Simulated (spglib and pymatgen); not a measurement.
## Lu7(TePd)2: one structure

```
CELL_PARAMETERS angstrom
     -1.93775     7.60358     4.73672
      1.93775    -7.60358     4.73672
      1.93775     7.60358    -4.73672
ATOMIC_POSITIONS crystal
  Lu 0.69078 0.37456 0.31622
  Lu 0.05834 0.37456 0.68378
  Lu 0.99736 0.99736 0.00000
  Lu 0.45312 0.58430 0.86882
  Lu 0.71548 0.58430 0.13118
  Lu 0.37431 0.73110 0.64321
  Lu 0.08789 0.73110 0.35679
  Te 0.33946 0.33946 0.00000
  Te 0.73396 0.23396 0.50000
  Pd 0.83112 0.06795 0.76317
  Pd 0.30478 0.06795 0.23683
```

Give the reciprocal lattice vectors (with 2π) and the volume of the Brillouin zone.

rows in 1/Å:
```
0.0000  0.4132  0.6632
1.6213  0.0000  0.6632
1.6213  0.4132  0.0000
```

Zone volume 0.8886 Å⁻³.

Reduce the Γ-centred 9×9×9 Monkhorst–Pack mesh by symmetry and time reversal: how many points are left?

125 of 729.

Structure: Materials Project mp-11753, relaxed with DFT. (spglib and pymatgen; tolerance 0.01 Å.)
